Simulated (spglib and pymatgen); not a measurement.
YRe2SiC in Cmcm

Space group Cmcm (No. 63); a = 3.9593 Å, b = 10.9191 Å, c = 7.3173 Å, α = 90.00°, β = 90.00°, γ = 90.00°

| atom | site | symmetry | x | y | z |
|---|---|---|---|---|---|
| Y | 4c | m2m | 0.0000 | 0.5436 | 0.2500 |
| Si | 4c | m2m | 0.0000 | 0.2657 | 0.2500 |
| Re | 8f | m.. | 0.0000 | 0.1738 | 0.5608 |
| C | 4a | 2/m.. | 0.0000 | 0.0000 | 0.0000 |

**Question.** List all atoms of the conventional cell.

**Answer.** 20 atoms, in fractional coordinates:

```csv
atom,x,y,z
Y,0.0000,0.4564,0.7500
Y,0.0000,0.5436,0.2500
Y,0.5000,0.0436,0.2500
Y,0.5000,0.9564,0.7500
Si,0.0000,0.2657,0.2500
Si,0.0000,0.7343,0.7500
Si,0.5000,0.2343,0.7500
Si,0.5000,0.7657,0.2500
Re,0.0000,0.1738,0.5608
Re,0.0000,0.1738,0.9392
Re,0.0000,0.8262,0.0608
Re,0.0000,0.8262,0.4392
Re,0.5000,0.3262,0.0608
Re,0.5000,0.3262,0.4392
Re,0.5000,0.6738,0.5608
Re,0.5000,0.6738,0.9392
C,0.0000,0.0000,0.0000
C,0.0000,0.0000,0.5000
C,0.5000,0.5000,0.0000
C,0.5000,0.5000,0.5000
```

Coordinates from mp-1205734 of the Materials Project (computed, not measured). Analysis: spglib and pymatgen, 0.01 Å.
